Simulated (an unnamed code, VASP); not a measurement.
**Si7Ni8Ge (random alloy of the MnP-type NiSi-NiGe line, x = 0.125) in two plane-wave programs**

Wanted: the spread between two codes on one cell, functional and k mesh. Of the first pair: The structure shown is the start of the unnamed-code relaxation below; VASP solves that cell, so the two are compared at the walk's first step.

Method: plane waves, with VASP 6.6.1 beside it; PBE, in the unnamed code.

### Step 1. Set-up

The cell holds 64 atoms: 32 Ni, 28 Si and 4 Ge. Its edges and angles: a = 10.438 Å, b = 6.728 Å, c = 11.315 Å, α = 90.0°, β = 90.0°, γ = 90.0°. It derives from SiNi (MnP-type NiSi-NiGe), repeated 2×2×2. MnP-type NiSi-NiGe: 64 atoms, 4 of 32 Si sites given to Ge at random, cell and internal coordinates interpolated linearly between the end members (Vegard's rule); (so at first; earlier steps may have moved the atoms), displaced by a Gaussian of 0.02 A. Lattice constants are starting values near those of PBE.

### Step 2. The unnamed code: relaxation, PBE

The unnamed code runs on its default PAW (the set named soft_2) files.

The two programs are compared at the cell with which this relaxation starts, whose forces are those of its first step.

The input, input.yaml:

```yaml
crystal:
  lattice:
    - [10.4375, 0.0, 0.0]
    - [0.0, 6.7275, 0.0]
    - [0.0, 0.0, 11.315]
  atoms:
    - { symbol: Ni, position: [0.00701, 0.12318, 0.09282] }
    - { symbol: Ni, position: [0.24404, 0.37757, 0.33968] }
    - { symbol: Ni, position: [0.49944, 0.37274, 0.40681] }
    - { symbol: Ni, position: [0.25342, 0.12935, 0.15261] }
    - { symbol: Si, position: [0.08888, 0.12386, 0.2953] }
    - { symbol: Si, position: [0.15839, 0.37449, 0.04175] }
    - { symbol: Si, position: [0.41058, 0.37673, 0.20475] }
    - { symbol: Si, position: [0.34169, 0.12768, 0.45759] }
    - { symbol: Ni, position: [0.00563, 0.12297, 0.59353] }
    - { symbol: Ni, position: [0.24431, 0.3742, 0.84469] }
    - { symbol: Ni, position: [0.49477, 0.37382, 0.90504] }
    - { symbol: Ni, position: [0.25228, 0.123, 0.65623] }
    - { symbol: Si, position: [0.08736, 0.1257, 0.79623] }
    - { symbol: Si, position: [0.16192, 0.37443, 0.54173] }
    - { symbol: Si, position: [0.40907, 0.38003, 0.70679] }
    - { symbol: Si, position: [0.33828, 0.12557, 0.96041] }
    - { symbol: Ni, position: [0.00413, 0.62683, 0.09428] }
    - { symbol: Ni, position: [0.24543, 0.8716, 0.34313] }
    - { symbol: Ni, position: [0.4957, 0.87674, 0.40773] }
    - { symbol: Ni, position: [0.25568, 0.62585, 0.15781] }
    - { symbol: Si, position: [0.08805, 0.62872, 0.29421] }
    - { symbol: Si, position: [0.15993, 0.87645, 0.04317] }
    - { symbol: Ge, position: [0.41267, 0.87952, 0.21056] }
    - { symbol: Si, position: [0.33682, 0.62071, 0.45581] }
    - { symbol: Ni, position: [0.00421, 0.6276, 0.59431] }
    - { symbol: Ni, position: [0.24223, 0.87409, 0.84521] }
    - { symbol: Ni, position: [0.49654, 0.87727, 0.90586] }
    - { symbol: Ni, position: [0.25352, 0.62555, 0.65697] }
    - { symbol: Si, position: [0.08988, 0.62535, 0.79211] }
    - { symbol: Si, position: [0.16122, 0.87536, 0.5453] }
    - { symbol: Ge, position: [0.4128, 0.87555, 0.70604] }
    - { symbol: Si, position: [0.33828, 0.62626, 0.95684] }
    - { symbol: Ni, position: [0.50324, 0.12513, 0.09265] }
    - { symbol: Ni, position: [0.74744, 0.37367, 0.34591] }
    - { symbol: Ni, position: [0.99687, 0.37676, 0.40431] }
    - { symbol: Ni, position: [0.75422, 0.1272, 0.15456] }
    - { symbol: Si, position: [0.58899, 0.1251, 0.29087] }
    - { symbol: Si, position: [0.6611, 0.37752, 0.04178] }
    - { symbol: Si, position: [0.91117, 0.3711, 0.20663] }
    - { symbol: Si, position: [0.8364, 0.12833, 0.45742] }
    - { symbol: Ni, position: [0.50385, 0.1227, 0.596] }
    - { symbol: Ni, position: [0.74987, 0.36948, 0.84594] }
    - { symbol: Ni, position: [0.99922, 0.376, 0.90413] }
    - { symbol: Ni, position: [0.75555, 0.12446, 0.65518] }
    - { symbol: Si, position: [0.58714, 0.12664, 0.7947] }
    - { symbol: Ge, position: [0.65931, 0.37655, 0.54128] }
    - { symbol: Si, position: [0.91204, 0.37514, 0.70637] }
    - { symbol: Ge, position: [0.83931, 0.12758, 0.95803] }
    - { symbol: Ni, position: [0.50491, 0.62541, 0.09389] }
    - { symbol: Ni, position: [0.74728, 0.87569, 0.34496] }
    - { symbol: Ni, position: [0.99551, 0.86776, 0.40809] }
    - { symbol: Ni, position: [0.75809, 0.62631, 0.15607] }
    - { symbol: Si, position: [0.58924, 0.62465, 0.29333] }
    - { symbol: Si, position: [0.65835, 0.87346, 0.04154] }
    - { symbol: Si, position: [0.91098, 0.87412, 0.20758] }
    - { symbol: Si, position: [0.83917, 0.62793, 0.45708] }
    - { symbol: Ni, position: [0.5081, 0.61936, 0.59261] }
    - { symbol: Ni, position: [0.74783, 0.88252, 0.84331] }
    - { symbol: Ni, position: [0.99618, 0.87433, 0.9086] }
    - { symbol: Ni, position: [0.75335, 0.62702, 0.65568] }
    - { symbol: Si, position: [0.58706, 0.62593, 0.79419] }
    - { symbol: Si, position: [0.66298, 0.87467, 0.54221] }
    - { symbol: Si, position: [0.91158, 0.87572, 0.7072] }
    - { symbol: Si, position: [0.83936, 0.62845, 0.95735] }
kpoints:
  mp_grid: { grid: [2, 3, 2] }
hamiltonian:
  xc: pbe
scf:
  occupations: { method: fermi_dirac, width: 0.1 }
output:
  forces: true
relax:
  f_tol: 0.04
  max_steps: 150
  cell: {}
```

Launch:

```sh
$ dft run input.yaml --threads 6 --pin off --max-ram 102400MiB --backend cuda --events-out ev --progress --plain --runs-dir out
```

Numbers of over 12 decimals in the logs are rounded to 6 here.

Log:

```text
Engine: dft, x86_64-unknown-linux-gnu
Pseudopotentials: kind: paw
Pseudopotential: Ni, paw, valence charge 18, recommended cutoff 420 eV (normal), Ni.paw
Pseudopotential: Si, paw, valence charge 4, recommended cutoff 420 eV (normal), Si.paw
Pseudopotential: Ge, paw, valence charge 14, recommended cutoff 420 eV (normal), Ge.paw
Functional definition: PBE
  parameter kappa = 0.804
  parameter beta = 0.066725
  exchange = pbe_x(kappa = kappa, mu = beta*pi^2/3)
  correlation = pbe_c(beta = beta)
concurrent solve slots: 4 of 6 are kept, ahead of what memory takes: no pass of the eigensolver takes more rounds on 4
device memory: the entry about to start is reckoned to put 15.1 GiB on a device that reports 78.6 GiB free
GPU FFT provider: cuFFT
GPU libraries: cuBLAS 13.8.2, cuFFT 12.4.0, cuSOLVER 12.3.4
Crystal: 64 atoms, lattice volume = 794.520 Å³
Basis set: ecut = 420 eV, 15557 PW (Γ), exchange–correlation on 144×90×160 points (8 copies of the dense FFT grid, shifted against one another)
Bands: 447, of which v1, the nominal top of the filled ones, is band 372 counted from 1 (371 counted from 0)
Symmetry: 1 space group operations
Space group: P1 (ITA 1), of the structure as read, at distance tolerance 9.3e-5 Å
k-points: 8 of 12 (time reversal used)
Non-local potential: Ni, projectors of the file, l = 0: 3, l = 1: 2, l = 2: 3, l = 3: 1
Non-local potential: Si, projectors of the file, l = 0: 2, l = 1: 2, l = 2: 2
Non-local potential: Ge, projectors of the file, l = 0: 2, l = 1: 2, l = 2: 3, l = 3: 1
PAW form: soft (Blöchl's): semilocal exchange-correlation on the pseudo side does not see the compensation charge
PAW one-centre angular grid: Ni, 590 points (default); XC on 64 Gauss nodes
PAW one-centre angular grid: Si, 110 points (default); XC on 64 Gauss nodes
PAW one-centre angular grid: Ge, 590 points (default); XC on 64 Gauss nodes
Initial density: superposition of atomic densities (neutral atoms: chi_scale 0, normalization atom), corrected by the library's trained network
Initial wavefunctions: pseudopotential atomic-orbital guess
GPU buffer pool allocated for 259200 grid points (all kernels)
GPU transforms: local potential and band sums: pruned to the plane-wave sphere, on 72×45×75
Functional: x = pbe(κ = 0.804, μ = 0.219515), c = pbe(β = 0.066725)
SCF iter   1: F=—  HF=-221883.799702 eV  |F-HF|=—  |Δ(HF+E_count)|=         —  Δρ=4.47e-3  dr2=5.85e-2  ethr=1.77e-3  ⟨swp⟩=5.6  Hψ=13158  notcnv=0  defer=108
preconditioner: auto → Kerker (q_TF=auto, 2.699 Å⁻¹)  [metal: Δε(μ)=0.151 eV  Ē_g=8.734 eV  σ=0.100 eV  W_gap=0.35  n_scr=272 (ndim 8)  ℏωp=29.1 eV  f_vac=0.000  D(μ)=14.73/eV (n_scr^D=74)]
SCF iter   2: F=—  HF=-221883.791258 eV  |F-HF|=—  |Δ(HF+E_count)|=   8.44e-3  Δρ=2.17e-3  dr2=1.99e-2  ethr=7.86e-6  ⟨swp⟩=2.0  Hψ=6676  notcnv=0  defer=133
SCF iter   3: F=—  HF=-221883.795085 eV  |F-HF|=—  |Δ(HF+E_count)|=   3.83e-3  Δρ=5.84e-4  dr2=3.34e-3  ethr=2.67e-6  ⟨swp⟩=2.1  Hψ=4485  notcnv=0  defer=133
SCF iter   4: F=—  HF=-221883.799374 eV  |F-HF|=—  |Δ(HF+E_count)|=   4.29e-3  Δρ=1.55e-4  dr2=6.90e-4  ethr=4.49e-7  ⟨swp⟩=2.6  Hψ=4718  notcnv=0  defer=133
SCF iter   5: F=—  HF=-221883.790122 eV  |F-HF|=—  |Δ(HF+E_count)|=   9.25e-3  Δρ=5.93e-5  dr2=7.55e-5  ethr=9.27e-8  ⟨swp⟩=2.5  Hψ=4852  notcnv=0  defer=133
SCF iter   6: F=—  HF=-221883.795593 eV  |F-HF|=—  |Δ(HF+E_count)|=   5.47e-3  Δρ=3.81e-5  dr2=1.81e-5  ethr=1.02e-8  ⟨swp⟩=2.0  Hψ=4824  notcnv=0  defer=133
SCF iter   7: F=—  HF=-221883.795592 eV  |F-HF|=—  |Δ(HF+E_count)|=   8.62e-7  Δρ=1.42e-5  dr2=2.01e-6  ethr=2.43e-9  ⟨swp⟩=2.0  Hψ=4732  notcnv=0  defer=133
SCF iter   8: F=—  HF=-221883.795592 eV  |F-HF|=—  |Δ(HF+E_count)|=   2.95e-7  Δρ=4.27e-6  dr2=2.70e-7  ethr=2.70e-10  ⟨swp⟩=2.1  Hψ=5596  notcnv=0  defer=133
SCF iter   9: F=-221883.795591 eV  HF=-221883.795592 eV  |F-HF|=8.08e-8  |Δ(HF+E_count)|=   2.66e-8  Δρ=2.35e-6  dr2=6.60e-8  ethr=1.34e-11  ⟨swp⟩=4.0  Hψ=10251  notcnv=0
SCF 1 converged in 9 iterations: F = -221883.795591 eV  dr2 = 6.60e-8
  greatest PAW one-centre occupation: 1.001 electrons in one spin orbital (limit 2), on the Ni atom at site 56 (counted from 0), in its partial waves of l = 1
relax step   1: F+E_penalty+E_count = -221883.79559149 eV  Δ(F+E_penalty+E_count) = +0.000e0 eV  max|allowed force component| = 8.924e-1 eV/Å  Δτ_max = 0.0000 Å  P = -0.055 GPa  Ω = 794.520 Å³  (9 SCF iters, dr2 threshold 1.00e-7 eV, accepted)
concurrent solve slots: 4 of 6 are kept, ahead of what memory takes: no pass of the eigensolver takes more rounds on 4
device memory: the entry about to start is reckoned to put 14.2 GiB (of the 15.1 GiB reckoned in all, the device holds 0.8 GiB already) on a device that reports 77.7 GiB free
GPU FFT provider: cuFFT
GPU libraries: cuBLAS 13.8.2, cuFFT 12.4.0, cuSOLVER 12.3.4
Crystal: 64 atoms, lattice volume = 794.526 Å³
[...]
--- Relaxed structure (5 steps of the walk, 5 accepted, 1 SCFs on fresh bases) ---
  F+E_penalty+E_count = -221884.53349377 eV   max|allowed force component| = 3.459e-3 eV/Å   (the final SCF, on the basis selected at the relaxed cell)
  cell:  # Å, volume = 794.3934 Å³
    - [10.549067, -0.000229587, 0.000146219]
    - [-0.000147981, 6.602421, 0.000152866]
    - [0.000158512, 0.000257106, 11.405607]
  atoms:
    - { symbol: Ni, position: [0.0063151, 0.124326, 0.097173] }
    - { symbol: Ni, position: [0.245506, 0.375404, 0.344065] }
    - { symbol: Ni, position: [0.493519, 0.375532, 0.403166] }
    - { symbol: Ni, position: [0.251105, 0.133125, 0.154992] }
    - { symbol: Si, position: [0.090019, 0.125808, 0.290464] }
    - { symbol: Si, position: [0.159210, 0.375982, 0.037488] }
    - { symbol: Si, position: [0.410000, 0.375326, 0.211337] }
    - { symbol: Si, position: [0.339363, 0.125277, 0.460780] }
    - { symbol: Ni, position: [0.00281088, 0.125433, 0.595203] }
    - { symbol: Ni, position: [0.247495, 0.374711, 0.844236] }
    - { symbol: Ni, position: [0.497327, 0.374645, 0.904610] }
    - { symbol: Ni, position: [0.249243, 0.133848, 0.654748] }
    - { symbol: Si, position: [0.089402, 0.126587, 0.791032] }
    - { symbol: Si, position: [0.157932, 0.375015, 0.536712] }
    - { symbol: Si, position: [0.410816, 0.374521, 0.710720] }
    - { symbol: Si, position: [0.340839, 0.126566, 0.961641] }
    - { symbol: Ni, position: [0.00330791, 0.626306, 0.094923] }
    - { symbol: Ni, position: [0.243522, 0.875401, 0.347408] }
    - { symbol: Ni, position: [0.498178, 0.875259, 0.407599] }
    - { symbol: Ni, position: [0.250746, 0.617745, 0.155088] }
    - { symbol: Si, position: [0.089301, 0.624977, 0.289508] }
    - { symbol: Si, position: [0.160753, 0.874724, 0.041997] }
    - { symbol: Ge, position: [0.408341, 0.875525, 0.208392] }
    - { symbol: Si, position: [0.339404, 0.625530, 0.460318] }
    - { symbol: Ni, position: [0.00355734, 0.625324, 0.593987] }
    - { symbol: Ni, position: [0.243956, 0.876347, 0.848674] }
    - { symbol: Ni, position: [0.497969, 0.876210, 0.908403] }
    - { symbol: Ni, position: [0.250748, 0.616671, 0.653910] }
    - { symbol: Si, position: [0.091668, 0.624410, 0.787866] }
    - { symbol: Si, position: [0.159522, 0.875664, 0.541341] }
    - { symbol: Ge, position: [0.405918, 0.876248, 0.709878] }
    - { symbol: Si, position: [0.340714, 0.624421, 0.961089] }
    - { symbol: Ni, position: [0.506289, 0.134062, 0.092627] }
    - { symbol: Ni, position: [0.749855, 0.375700, 0.342409] }
    - { symbol: Ni, position: [0.995587, 0.375546, 0.405299] }
    - { symbol: Ni, position: [0.752453, 0.124397, 0.157668] }
    - { symbol: Si, position: [0.591612, 0.128010, 0.290596] }
    - { symbol: Si, position: [0.661034, 0.377367, 0.039286] }
    - { symbol: Si, position: [0.910693, 0.374760, 0.209861] }
    - { symbol: Si, position: [0.842322, 0.122431, 0.459606] }
    - { symbol: Ni, position: [0.502890, 0.126625, 0.593234] }
    - { symbol: Ni, position: [0.745616, 0.383794, 0.842264] }
    - { symbol: Ni, position: [0.998666, 0.383103, 0.904477] }
    - { symbol: Ni, position: [0.756605, 0.116220, 0.657865] }
    - { symbol: Si, position: [0.592880, 0.125967, 0.789990] }
    - { symbol: Ge, position: [0.661046, 0.375088, 0.540860] }
    - { symbol: Si, position: [0.909417, 0.376589, 0.710350] }
    - { symbol: Ge, position: [0.842381, 0.124669, 0.958129] }
    - { symbol: Ni, position: [0.505330, 0.616943, 0.092643] }
    - { symbol: Ni, position: [0.746445, 0.875113, 0.344162] }
    - { symbol: Ni, position: [0.997517, 0.875196, 0.405968] }
    - { symbol: Ni, position: [0.754343, 0.626384, 0.156042] }
    - { symbol: Si, position: [0.591930, 0.622761, 0.290062] }
    - { symbol: Si, position: [0.658481, 0.873476, 0.041003] }
    - { symbol: Si, position: [0.910199, 0.875946, 0.211465] }
    - { symbol: Si, position: [0.841984, 0.628325, 0.459686] }
    - { symbol: Ni, position: [0.502445, 0.624105, 0.593291] }
    - { symbol: Ni, position: [0.744646, 0.867171, 0.843352] }
    - { symbol: Ni, position: [1.000145, 0.867835, 0.905183] }
    - { symbol: Ni, position: [0.756113, 0.634243, 0.656710] }
    - { symbol: Si, position: [0.589885, 0.624907, 0.788795] }
    - { symbol: Si, position: [0.660220, 0.875575, 0.538744] }
    - { symbol: Si, position: [0.912193, 0.874079, 0.712373] }
    - { symbol: Si, position: [0.840120, 0.626203, 0.962006] }
```

Wall time 18 s (1 × NVIDIA H100 80GB HBM3 with 6 threads of AMD EPYC 7R13 (Zen 3), shared host); peak memory 1.4 GiB.

The column dr2 measures how far the density is from self-consistency, as an energy; F and HF (Harris–Foulkes) agree once it is small.

[end of part 1 of 2]

[Lines on the potential files, build, host, timing and source positions are cut from VASP's logs without a mark.]

[Logs are printed without paths, hosts, clocks, repeated set-up lines and the standing remarks that a program may print on its own settings, such as how far it seeks lower states.]

[Hosts, paths, dates, database ids (printed as entryN), source tags and the programs' standing remarks are cut or masked in the printed files.]

[VASP runs that did not converge can be left out without a line of their own.]
